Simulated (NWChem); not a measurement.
# CH₃BF₂O; SMILES COB(F)F

```xyz
8

B     -0.0223     0.5313     0.0000
F     -0.7026     1.6619     0.0000
F      1.3033     0.6003     0.0000
O     -0.6823    -0.6313     0.0000
C     -0.0353    -1.8818     0.0000
H     -0.3423    -2.4480     0.8920
H     -0.3423    -2.4480    -0.8920
H      1.0603    -1.7784     0.0000
```
Atoms are numbered in this order, from 1.

All runs: NWChem. Coordinates come from a PBE0/def2-SVP optimisation. Total energies compare along this basis series because the functional is fixed.

| level | basis functions | energy (Ha) | highest occupied level (eV) | orbital gap (eV) | dipole (D) |
|---|---|---|---|---|---|
| TPSS/cc-pVDZ | 85 | -339.8811 | -7.63 | 8.54 | 2.17 |
| TPSS/aug-cc-pVDZ | 142 | -339.9063 | (withheld) | (withheld) | (withheld) |
| TPSS/cc-pVTZ | 192 | -339.9996 | -7.85 | 8.52 | 2.20 |

Task: Complete the blanks.

Result: 
- TPSS/aug-cc-pVDZ, highest occupied level (eV): -7.92
- TPSS/aug-cc-pVDZ, orbital gap (eV): 7.39
- TPSS/aug-cc-pVDZ, dipole (D): 2.24
